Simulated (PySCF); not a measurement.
Gas-phase reaction: GeO + 5 GeH₄ ⇌ H₂O + 6 GeH₃

Computed with PySCF (xtb for GFN2) and rigid-rotor harmonic-oscillator thermochemistry at 1 bar. † marks an energy on the PBE0/def2-TZVP geometry and frequencies; other levels use their own. Open shells (unrestricted): GeH₃ (multiplicity 2); the rest are closed-shell singlets. GFN2 has no spin-polarisation term. Ge: all electrons, no relativistic terms. GeH₃: computed as isolated molecules; such fragments, hydroxides, amides, oligomers or adducts are transient or little studied in the gas. The harmonic model lacks anharmonicity and excited electronic states, which grow with temperature; levels with a mode under 35 cm⁻¹ are left out.

```
level               ΔE electronic, kJ  ΔH°(298 K), kJ  ΔS°(298 K), J/K  ΔG°(1400 K), kJ
------------------  -----------------  --------------  ---------------  ---------------
BLYP/def2-TZVP†                   716             705              257              341
GFN2-xTB                          989             939              258              566
PBE/def2-SVP                      717             705              257              342
PBE0/def2-QZVP†                   651             639              257              276
r2SCAN/def2-TZVP†                 662             650              257              286
ωB97X-V/def2-TZVP†                738             727              257              363
```
ΔH° is lowest at PBE0/def2-QZVP† and highest at GFN2-xTB. No reference value is set beside these.
